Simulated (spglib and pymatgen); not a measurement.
CsYZnTe3: one structure

CsYZnTe$_{3}$: orthorhombic, a = 4.4598 Å, b = 17.1545 Å, c = 11.7941 Å, α = 90.00°, β = 90.00°, γ = 90.00°.

Q: Give the spacings of the planes (-1 2 3) and (3 -2 -1) and the angle between them.

A: d(-1 2 3) = 2.789 Å, d(3 -2 -1) = 1.454 Å, angle between normals 138.9°; both lie in the zone [1 2 -1].

Q: Give the spacings of the planes (-2 3 -1) and (323) and the angle between them.

A: d(-2 3 -1) = 2.046 Å, d(323) = 1.373 Å, angle between normals 148.3°; both lie in the zone [11 3 -13].

Q: Compute d for (-2 1 3) and (-2 2 1) and their interplanar angle.

A: d(-2 1 3) = 1.927 Å, d(-2 2 1) = 2.123 Å, angle between normals 20.1°; both lie in the zone [-5 -4 -2].

Coordinates from mp-1103744 of the Materials Project (computed, not measured). (spglib and pymatgen; tolerance 0.01 Å.)
